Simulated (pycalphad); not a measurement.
All values are pycalphad results on the COST 507 light-alloy database (1999) (1 atm), not direct measurements. These are 1990s assessments: newer ones move some temperatures and phases.

Q: How does the equilibrium phase assembly of Al-3.59Sn (at.%) change on cooling from 827 °C to 107 °C?

A: 
```json
[
 {"T (°C)": "639.8", "phases above": "LIQUID", "phases below": "FCC_A1 + LIQUID"},
 {"T (°C)": "229.2", "phases above": "FCC_A1 + LIQUID", "phases below": "BCT_A5 + FCC_A1"}
]
```
Changes were sought between steps of 40 K, so a narrower field can be missed.

FCC_A1 is fcc; BCT_A5 is bct (Sn).
